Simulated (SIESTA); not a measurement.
SIESTA run on Mg₁₄CdCo (Amm2, 16 atoms in the cell): relaxation of cell and atoms.

Method: GGA PBEsol, numerical atomic orbitals DZP, PseudoDojo PBEsol standard norm-conserving potentials (rewritten from UPF to PSML) (SIESTA 5.4.2).

```yaml
crystal:
  lattice:
    - [9.88882, 0.00000, 0.00000]
    - [0.00000, 3.16522, 5.44259]
    - [0.00000, -3.16522, 5.44259]
  atoms:
    - { symbol: Mg, position: [0.00000, 0.16612, 0.16612] }
    - { symbol: Mg, position: [0.00000, 0.66436, 0.66436] }
    - { symbol: Mg, position: [0.50000, 0.16120, 0.66448] }
    - { symbol: Mg, position: [0.50000, 0.66448, 0.16120] }
    - { symbol: Mg, position: [0.00000, 0.17035, 0.66493] }
    - { symbol: Mg, position: [0.00000, 0.66493, 0.17035] }
    - { symbol: Mg, position: [0.26751, 0.32700, 0.84790] }
    - { symbol: Mg, position: [0.73249, 0.84790, 0.32700] }
    - { symbol: Mg, position: [0.73249, 0.32700, 0.84790] }
    - { symbol: Mg, position: [0.26751, 0.84790, 0.32700] }
    - { symbol: Mg, position: [0.26176, 0.32740, 0.32740] }
    - { symbol: Mg, position: [0.73824, 0.32740, 0.32740] }
    - { symbol: Mg, position: [0.24614, 0.83391, 0.83391] }
    - { symbol: Mg, position: [0.75386, 0.83391, 0.83391] }
    - { symbol: Cd, position: [0.50000, 0.66867, 0.66867] }
    - { symbol: Co, position: [0.50000, 0.16745, 0.16745] }
```

Reference input (self-consistent single point, DFT, GGA PBEsol, numerical atomic orbitals DZP, PseudoDojo PBEsol standard norm-conserving potentials (rewritten from UPF to PSML)): XC.functional = GGA; XC.authors = PBEsol; potentials = PseudoDojo PBEsol standard; PAO.BasisSize = DZP; PAO.EnergyShift = 0.005 Ry; MeshCutoff = 300 Ry; kgrid.MonkhorstPack = 3 6 6; OccupationFunction = FD; ElectronicTemperature = 0.1 eV; MaxSCFIterations = 150; SCF.Mixer.Method = Broyden; SCF.Mixer.Weight = 0.1. This run's input differs from it in these lines:

```diff
@@ -41,3 +41,3 @@
 PAO.EnergyShift              0.005 Ry
-MeshCutoff                   300 Ry
+MeshCutoff                   180 Ry
 %block kgrid.MonkhorstPack
@@ -56,2 +56,7 @@
 Diag.ParallelOverK           true
+MD.TypeOfRun                 CG
+MD.Steps                     40
+MD.MaxForceTol               0.02 eV/Ang
+MD.VariableCell              true
+MD.MaxStressTol              0.05 GPa
 WriteForces                  true
```

Output, abridged:

```
        iscf     Eharris(eV)        E_KS(eV)     FreeEng(eV)     dDmax    Ef(eV) dHmax(eV)
   scf:    1   -31442.169944   -31502.124620   -31502.348824  1.174213 -3.486121 11.134098
   scf:    2   -31441.784914   -31488.403276   -31488.725227  0.608896 -3.198478 31.268357
   scf:    3   -31502.898410   -31506.176002   -31506.423703  0.425442 -3.453301  7.066378
   scf:    4   -31506.880561   -31507.252498   -31507.529534  0.333783 -3.436332  4.605049
   scf:    5   -31505.509931   -31507.194624   -31507.451731  0.154874 -3.521558  4.917231
   scf:    6   -31500.748325   -31505.974085   -31506.274172  0.179630 -3.431348  9.345251
   [... lines left out ...]
   scf:   10   -31507.731006   -31507.731849   -31508.005090  0.004098 -3.505305  0.013791
   scf:   11   -31507.731325   -31507.731646   -31508.005030  0.002255 -3.505133  0.071700
   scf:   12   -31507.732216   -31507.731986   -31508.005133  0.001027 -3.505743  0.004351
   scf:   13   -31507.732066   -31507.732028   -31508.005129  0.000249 -3.505908  0.017831
   scf:   14   -31507.731950   -31507.731992   -31508.005135  0.000254 -3.505844  0.001898
   scf:   15   -31507.731987   -31507.731989   -31508.005136  0.000074 -3.505881  0.001075
   scf:   16   -31507.731992   -31507.731991   -31508.005136  0.000036 -3.505914  0.000751
SCF Convergence by DM+H criterion
max |DM_out - DM_in|         :     0.0000361436
max |H_out - H_in|      (eV) :     0.0007506777
SCF cycle converged after 16 iterations

Using DM_out to compute the final energy and forces

siesta: E_KS(eV) =           -31507.7320

siesta: E_KS - E_eggbox =    -31507.7320

siesta: Atomic forces (eV/Ang):
     1    0.000000    0.000000   -0.006547
     2    0.000000   -0.000000    0.028683
     3    0.000000   -0.028341   -0.000659
     4   -0.000000    0.028341   -0.000659
     5   -0.000000   -0.044822    0.005648
     6    0.000000    0.044822    0.005648
     7   -0.032724    0.180384   -0.022226
     8    0.032724   -0.180384   -0.022226
     9    0.032724    0.180384   -0.022226
    10   -0.032724   -0.180384   -0.022226
    11   -0.093319   -0.000000    0.180178
   [... lines left out ...]
siesta: Pressure (static):         24.32490131  kBar
siesta: Pressure (total):         24.32490131  kBar
No target stress found, assuming hydrostatic MD.TargetPressure.
Target stress (kBar)
outcell: Cell volume (Ang**3)        :    359.2384
        iscf     Eharris(eV)        E_KS(eV)     FreeEng(eV)     dDmax    Ef(eV) dHmax(eV)
siesta: Pressure (static):          0.10618053  kBar
siesta: Pressure (total):          0.10618053  kBar
outcell: Cell volume (Ang**3)        :    359.2384
siesta: FreeEng =    -31508.127182
   [... lines left out ...]
     5     0.011560    9.988440  Mg
     6     0.011560    9.988440  Mg
     7     0.031721    9.968279  Mg
     8     0.031720    9.968280  Mg
     9     0.031720    9.968280  Mg
    10     0.031720    9.968280  Mg
    11    -0.129381   10.129381  Mg
    12    -0.129381   10.129381  Mg
    13    -0.121932   10.121932  Mg
    14    -0.121932   10.121932  Mg
    15    -0.021178   20.021178  Cd
    16     0.300921   16.699079  Co
 Total    -0.000000
```

The run converged. 

Summary of the result:
```
Item                                                                                      Value
------------------------------------  ---------------------------------------------------------
Free energy E − TS                                                               -31508.1272 eV
Fermi level (on the code's own zero)                                                   -3.46 eV
Pressure                                                                               0.01 GPa
Largest force (vector length)                                                        0.025 eV/Å
Final cell                            a = 10.236 Å, b = c = 6.370 Å, α = 59.87°, β = γ = 90.00°
Final volume per atom                                                                  22.45 Å³
Relaxation steps                                                                             25
```

The starting cell comes from a database of computed structures (which also holds hypothetical and non-ambient phases and stackings), without a prior relaxation at this level. Spin polarisation is off. Values carry the incompleteness of an atom-centred basis.

Cost on one core of a shared machine: roughly 20 min.
